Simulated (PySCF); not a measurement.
Gas-phase reaction: 2 F + CF2 → CF4

Computed with PySCF and rigid-rotor harmonic-oscillator thermochemistry at 1 bar. Table values come from the NASA 1993 polynomials. After a fit of one offset per element over all species, the range-separated, M06-2X, PBE0/def2-QZVP and CCSD(T)/def2-TZVPP enthalpies, where run, lie to one side of the table for CF2 (-21 kJ/mol): a fault of the table's entry, another state or a shared error of the levels is possible; this was not checked at source. † marks an energy on the PBE0/def2-TZVP geometry and frequencies. MP2 and CCSD(T) freeze the core. Open shells (unrestricted): F (multiplicity 2); the rest are closed-shell singlets. Spin-orbit splitting is ignored; it lowers the true energy and changes the entropy of F. MP2 isn't extrapolated to the basis-set limit. CCSD(T) isn't extrapolated to the basis-set limit. The table's entry may be an old estimate for CF2 (not checked at source).

```
level                ΔH°(298 K), kJ
-------------------  --------------
table                        -909.9
CCSD(T)/def2-TZVPP†      (withheld)
MP2/def2-SVP†                -938.6
r2SCAN/def2-TZVP†        (withheld)
LDA/def2-TZVP†              -1132.3
ωB97M-V/def2-TZVP†           -897.5
ωB97X-V/def2-TZVP†       (withheld)
```

### Question
Complete the blanks.

### Answer

- CCSD(T)/def2-TZVPP†, ΔH°(298 K), kJ: -877.1
- r2SCAN/def2-TZVP†, ΔH°(298 K), kJ: -917.9
- ωB97X-V/def2-TZVP†, ΔH°(298 K), kJ: -903.2
